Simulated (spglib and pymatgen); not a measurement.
Given:

```cif
data_Ba2CeNbO6
_chemical_formula_sum 'Ba2 Ce1 Nb1 O6'
_space_group_name_H-M_alt 'P 1'
_space_group_IT_number 1
_cell_length_a 6.10344
_cell_length_b 6.10344
_cell_length_c 6.16450
_cell_angle_alpha 120.088
_cell_angle_beta 120.088
_cell_angle_gamma 60.033
loop_
_space_group_symop_operation_xyz
  'x, y, z'
loop_
_atom_site_label
_atom_site_type_symbol
_atom_site_fract_x
_atom_site_fract_y
_atom_site_fract_z
_atom_site_occupancy
Ba1 Ba 0.24876 0.24876 0.74516 1
Ba2 Ba 0.75124 0.75124 0.25484 1
Ce1 Ce 0.00000 0.00000 0.00000 1
Nb1 Nb 0.50000 0.50000 0.50000 1
O1 O 0.26520 0.26520 0.21227 1
O2 O 0.73480 0.73480 0.78773 1
O3 O 0.70879 0.23491 0.70584 1
O4 O 0.29121 0.76509 0.29416 1
O5 O 0.76509 0.29121 0.29416 1
O6 O 0.23491 0.70879 0.70584 1
```

**Question.** Determine the space group and list the independent atoms.

**Answer.** Monoclinic, point group 2/m, Pearson symbol mS20; the primitive cell holds 10 atoms. Sites, in one of the equivalent choices of origin:

Space group C2/m (No. 12); a = 10.570 Å, b = 6.106 Å, c = 6.165 Å, α = γ = 90.00°, β = 125.38°

```tsv
atom	site	symmetry	x	y	z
Ba	4i	m	0.2488	0.0000	0.7452
Ce	2a	2/m	0.0000	0.0000	0.0000
Nb	2d	2/m	0.0000	0.5000	0.5000
O	4i	m	0.2652	0.0000	0.2123
O	8j	1	0.0281	0.2631	0.2942
```

The structure is the DFT-relaxed one (GGA, GGA+U or r2SCAN) of Materials Project entry mp-1079632. By spglib and pymatgen, symprec 0.01 Å.
